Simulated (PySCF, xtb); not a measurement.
FSi, SMILES F[Si] (connectivity only; charge and spin as stated), neutral, multiplicity 2.

Harmonic wavenumbers (cm⁻¹) from GFN2-xTB in xtb at its own minimum, in rising order: 616.

### Question
What does B3LYP-D3(BJ)/def2-TZVPD (PySCF) give at its own minimum? (An estimate is asked for; the answer gives what the named calculation found.)

### Answer
827. Paired by order, the mean absolute difference is 212 cm⁻¹ and the zero-point energies are 0.9 and 1.2 kcal/mol.
